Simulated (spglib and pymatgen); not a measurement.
# Y3Pd2 in R-3

Space group R-3, hexagonal axes (No. 148); a = 8.7750 Å, b = 8.7750 Å, c = 16.5770 Å, α = 90.00°, β = 90.00°, γ = 120.00°

```
atom  site  symmetry       x       y       z
----  ----  --------  ------  ------  ------
Y       3a       -3.  0.0000  0.0000  0.0000
Y       6c        3.  0.0000  0.0000  0.2052
Y      18f         1  0.0969  0.4158  0.0741
Pd     18f         1  0.3117  0.2556  0.0984
```

Task: Expand the sites to the full conventional cell.

Result: 45 atoms, in fractional coordinates:

```csv
atom,x,y,z
Y,0.0000,0.0000,0.0000
Y,0.3333,0.6667,0.6667
Y,0.6667,0.3333,0.3333
Y,0.0000,0.0000,0.2052
Y,0.0000,0.0000,0.7948
Y,0.3333,0.6667,0.4615
Y,0.3333,0.6667,0.8719
Y,0.6667,0.3333,0.1281
Y,0.6667,0.3333,0.5385
Y,0.0144,0.7636,0.5926
Y,0.0825,0.6522,0.2592
Y,0.0969,0.4158,0.0741
Y,0.2364,0.2509,0.5926
Y,0.2509,0.0144,0.4074
Y,0.3189,0.9031,0.0741
Y,0.3478,0.4302,0.2592
Y,0.4158,0.3189,0.9259
Y,0.4302,0.0825,0.7408
Y,0.5698,0.9175,0.2592
Y,0.5842,0.6811,0.0741
Y,0.6522,0.5698,0.7408
Y,0.6811,0.0969,0.9259
Y,0.7491,0.9856,0.5926
Y,0.7636,0.7491,0.4074
Y,0.9031,0.5842,0.9259
Y,0.9175,0.3478,0.7408
Y,0.9856,0.2364,0.4074
Pd,0.0216,0.4111,0.5683
Pd,0.0561,0.3117,0.9016
Pd,0.0777,0.7228,0.7651
Pd,0.2556,0.9439,0.9016
Pd,0.2772,0.3550,0.7651
Pd,0.3117,0.2556,0.0984
Pd,0.3550,0.0777,0.2349
Pd,0.3894,0.9784,0.5683
Pd,0.4111,0.3894,0.4317
Pd,0.5889,0.6106,0.5683
Pd,0.6106,0.0216,0.4317
Pd,0.6450,0.9223,0.7651
Pd,0.6883,0.7444,0.9016
Pd,0.7228,0.6450,0.2349
Pd,0.7444,0.0561,0.0984
Pd,0.9223,0.2772,0.2349
Pd,0.9439,0.6883,0.0984
Pd,0.9784,0.5889,0.4317
```

Structure: Materials Project mp-1104388, relaxed with DFT. Worked out with spglib and pymatgen to 0.01 Å.
